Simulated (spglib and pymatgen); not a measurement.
Simulated powder pattern, Fe Kα, λ = 1.93735 Å (kinematic, ideal powder, no thermal factors, no anomalous dispersion; the 14 strongest lines at most, above 1 %, up to 2θ = 90°):

```tsv
2θ (°)	I/Imax (%)
36.04	100
38.56	83
41.60	22
43.09	24
45.32	19
60.87	16
61.44	24
63.20	23
67.66	12
72.29	10
72.78	16
76.02	13
77.53	12
80.71	12
```

Task: Which structure gives this pattern?
(A) KHoO2, R-3m, hexagonal axes (No. 166), a = b = 3.4312 Å, c = 18.5719 Å, α = β = 90.00°, γ = 120.00°
(B) LaTaO4, Cmc2₁ (No. 36), a = 3.9516 Å, b = 14.7428 Å, c = 5.6456 Å, α = β = γ = 90.00°
(C) HoTaO4, C2/c (No. 15), a = 6.9676 Å, b = 10.9111 Å, c = 5.0508 Å, α = γ = 90.00°, β = 130.78°
(D) Ho2SeO2, P-3m1 (No. 164), a = b = 3.8005 Å, c = 6.7589 Å, α = β = 90.00°, γ = 120.00°

Result: C, HoTaO4, C2/c (No. 15), a = 6.9676 Å, b = 10.9111 Å, c = 5.0508 Å, α = γ = 90.00°, β = 130.78°

Other candidates: LaTaO4, DFT-relaxed, Materials Project mp-3998; Ho2SeO2, DFT-relaxed, Materials Project mp-13974; KHoO2, DFT-relaxed, Materials Project mp-754883.

Coordinates from mp-4344 of the Materials Project (computed, not measured). By spglib and pymatgen, symprec 0.01 Å.
